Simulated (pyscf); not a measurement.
Single points on ωB97X-D3(BJ)/def2-SVP structures (PySCF, gas phase).

Problem. What is the homolytic dissociation enthalpy (298 K, ωB97M-D3(BJ)/def2-TZVP) of the Al–N bond of H₃C–N(CH₃)–Al(CH₃)–NH₂, to H₃C–N•–CH₃ + [H₃C–Al–NH₂]•?

Solution. Al–N to H₃C–N•–CH₃ + [H₃C–Al–NH₂]•: 4.11 eV. The 7 functionals that were run give +3.67 (PBE) to +4.11 eV (M06-2X). The radicals are drawn with the spin at the cut bond; how far it spreads was not checked. H₃C–N•–CH₃ lies 0.44 eV over its isomer H₃C–CH•–NH₂, and others may lie lower still (electronic energy, ωB97M-D3(BJ)). Other isomers of [H₃C–Al–NH₂]• were not searched in full and may lie lower.
